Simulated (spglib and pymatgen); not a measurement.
```yaml
crystal:
  lattice:
    - [1.95904, -5.18130, 0.00000]
    - [1.95904, 5.18130, 0.00000]
    - [0.00000, 0.00000, 3.97296]
  atoms:
    - { symbol: K, position: [0.36091, 0.63909, 0.23944] }
    - { symbol: K, position: [0.63909, 0.36091, 0.73944] }
    - { symbol: H, position: [0.03190, 0.96810, 0.09634] }
    - { symbol: H, position: [0.96810, 0.03190, 0.59634] }
    - { symbol: O, position: [0.10279, 0.89721, 0.25881] }
    - { symbol: O, position: [0.89721, 0.10279, 0.75881] }
```

**Question.** Give it as an XYZ file.

**Answer.** 
```xyz
6
Lattice="1.9590 -5.1813 0.0000 1.9590 5.1813 0.0000 0.0000 0.0000 3.9730" Properties=species:S:1:pos:R:3 pbc="T T T"
K      1.9590     1.4413     0.9513
K      1.9590    -1.4413     2.9378
H      1.9590     4.8507     0.3828
H      1.9590    -4.8507     2.3692
O      1.9590     4.1161     1.0282
O      1.9590    -4.1161     3.0147
```

The structure is the DFT-relaxed one (GGA, GGA+U or r2SCAN) of Materials Project entry mp-626785. Analysis: spglib and pymatgen, 0.01 Å.
